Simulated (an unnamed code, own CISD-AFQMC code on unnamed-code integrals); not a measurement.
CS, SMILES `[C-]#[S+]` (lower singlet) (charge 0, multiplicity 1). This singlet lies 2.98 eV below the relaxed triplet at the level frozen-core full CI/6-31g // B3LYP-D3(BJ)/def2-TZVP (unnamed code).

Cartesian coordinates (Å):
SMILES: [C-]#[S+]
```xyz
2

C      0.7659     0.0000     0.0000
S     -0.7659     0.0000     0.0000
```
Charge 0, multiplicity 1.

Frozen-core energies in cc-pVTZ from the unnamed code at a geometry from B3LYP-D3(BJ)/def2-TZVP; the HF reference has <S^2> = 0.00 and the T1 diagnostic is 0.024.

```csv
level,energy (Ha),difference from CCSDTQ (mHa)
HF,-435.35281,341.73
MP2,-435.65542,39.12
CCSD,-435.67136,23.18
CCSD(T),-435.69244,2.10
CCSDT,-435.69300,1.54
CCSDT(Q),-435.69468,-0.14
"phaseless AFQMC, CISD trial (own CISD-AFQMC code on the unnamed code integrals; ±0.39 mHa)",-435.69414,0.41
CCSDTQ,-435.69454,0.00
```
